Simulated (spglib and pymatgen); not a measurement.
## SmCrO₃ in Pnma

Space group Pnma (No. 62); a = 5.547 Å, b = 7.654 Å, c = 5.352 Å, α = 90.00°, β = 90.00°, γ = 90.00°

```tsv
atom	site	symmetry	x	y	z
Sm	4c	.m.	0.0580	0.2500	0.9856
Cr	4b	-1	0.0000	0.0000	0.5000
O	4c	.m.	0.4741	0.2500	0.0927
O	8d	1	0.2038	0.5486	0.2014
```

Q: Do the factor-group analysis of the Γ-point phonons.

A: Point group mmm, 20 atoms in the primitive cell, 60 modes. Γ = 7Ag + 5B1g + 7B2g + 5B3g + 8Au + 10B1u + 8B2u + 10B3u. Acoustic: B1u + B2u + B3u. IR active: 9B1u + 7B2u + 9B3u. Raman active: 7Ag + 5B1g + 7B2g + 5B3g. Silent: 8Au. (Labels as in phonopy's character tables, standard setting.)

Structure: Materials Project mp-1105788, relaxed with DFT. (spglib and pymatgen; tolerance 0.01 Å.)
